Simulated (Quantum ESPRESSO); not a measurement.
Quantum ESPRESSO 7.5, DFT, PBE, plane waves, PseudoDojo 0.5 standard norm-conserving PBE (local tails restored to the Coulomb form): fluorite CaF2 with a vacancy (F16Ca7), unrelaxed at the host's lattice constant, 23 atoms. Basis and mesh were picked for this test and aren't claimed converged.

| Item | Result |
|---|---|
| cell | 7.73, 7.73, 7.73 Å; 60, 60, 60° |
| task | scf |
| k mesh | 2×2×2 |
| ecutwfc | 84 Ry |
| ecutrho | 336 Ry |
| occupations | smearing |
| smearing | gaussian |
| degauss | 0.005 Ry |
| conv_thr | 2.3e-08 Ry |
| tprnfor | true |
| tstress | false |
| k-point pools (-nk) | 1 |
| diagonalization | david (default) |
| k-points computed | 3 |
| bands | 109 |
| electrons | 182 |
| G-vectors of the density | 229137 |
| FFT grid | 90×90×90 |
| symmetry operations | 48 |

Settings of this run: mixing_mode = TF, mixing_beta = 0.1, mixing_ndim = 8; 8 ranks.

```tsv
SCF iteration	band solver's avg # of iterations (first pass)	estimated scf accuracy (Ry)
1	7.0	2.10005637
2	2.0	1.52126801
3	3.3	0.18368331
4	13.3	0.13857873
5	2.0	0.06244596
6	6.3	0.06203506
7	1.7	0.02530043
8	2.0	0.02122047
9	2.0	0.01020784
10	20.0	0.00079272
11	12.7	0.00073802
12	2.0	0.00022596
13	2.0	0.00008708
14	2.0	0.00004194
15	2.0	0.00003300
16	2.0	0.00000730
17	2.0	0.00000285
18	2.0	0.00000454
19	2.0	0.00000114
20	2.0	0.00000032
21	1.0	0.00000029
22	2.0	0.00000017
23	5.0	0.00000243
24	4.0	0.00000036
25	3.7	0.00000001
```

It converged after 25 SCF iterations.

The cycle is slow. Which setting should be changed?

Several could match; the one computed here: mixing_beta = 1 (12 SCF iterations) or mixing_beta = 0.7 (13 SCF iterations), all else kept. The other changes of this size gave: mixing_beta = 0.4 (15); mixing_mode = plain (16); mixing_beta = 0.2 (18); mixing_mode = local-TF (20). With more settings changed, the fewest of all runs of this system: mixing_mode = plain (default), mixing_beta = 0.7 (default) (9). The first change moves the result by: energy under 0.001 meV/atom, forces (largest component) 0.041 meV/Å. Counts are of single runs.
